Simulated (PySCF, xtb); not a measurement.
Ga(H)(Me)(vinyl) (C3H7Ga), SMILES C=[CH][GaH][CH3].

xtb with GFN2-xTB at its own geometry gives an orbital gap of 4.09 eV and a dipole moment of 1.23 D.

Geometry optimised at r2SCAN-D4/def2-SVP. The structure was generated by enumeration; whether it is a known compound was not checked. Other conformers were not sampled.

Task: What does r2SCAN/def2-TZVP run with PySCF give? (The exact figures need the calculation; the answer reports its results.)

Result: gap 4.69 eV (levels -6.75 and -2.06 eV), dipole 0.60 D.
